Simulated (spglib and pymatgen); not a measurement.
Simulated powder pattern, Cu Kα1, λ = 1.54056 Å (kinematic, ideal powder, no thermal factors, no anomalous dispersion; the 14 strongest lines at most, above 1 %, up to 2θ = 90°):

| 2θ (°) | I/Imax (%) |
|---|---|
| 11.86 | 41 |
| 12.03 | 69 |
| 17.45 | 44 |
| 26.35 | 30 |
| 27.47 | 30 |
| 27.70 | 49 |
| 30.06 | 100 |
| 30.20 | 67 |
| 30.51 | 52 |
| 30.66 | 45 |
| 33.13 | 45 |
| 39.22 | 28 |
| 48.07 | 30 |
| 54.15 | 25 |

Question: To which candidate does the pattern belong?
A) Ti4Bi2O11, C2/m (No. 12), a = 14.7243 Å, b = 3.7821 Å, c = 10.1587 Å, α = γ = 90.00°, β = 132.78°
B) Ti3(BiO3)4, I4/mmm (No. 139), a = b = 3.8381 Å, c = 33.2418 Å, α = β = γ = 90.00°
C) Sr4Ti3O10, I4/mmm (No. 139), a = b = 3.9107 Å, c = 28.1832 Å, α = β = γ = 90.00°
D) Ti(SeO3)2, P2₁/c (No. 14), a = 4.7643 Å, b = 8.3411 Å, c = 6.7997 Å, α = γ = 90.00°, β = 110.73°

Answer: A, Ti4Bi2O11, C2/m (No. 12), a = 14.7243 Å, b = 3.7821 Å, c = 10.1587 Å, α = γ = 90.00°, β = 132.78°

Other candidates: Ti3(BiO3)4, DFT-relaxed, Materials Project mp-23335; Sr4Ti3O10, DFT-relaxed, Materials Project mp-31213; Ti(SeO3)2, DFT-relaxed, Materials Project mp-29260.

The structure is the DFT-relaxed one (GGA, GGA+U or r2SCAN) of Materials Project entry mp-28962. Worked out with spglib and pymatgen to 0.01 Å.
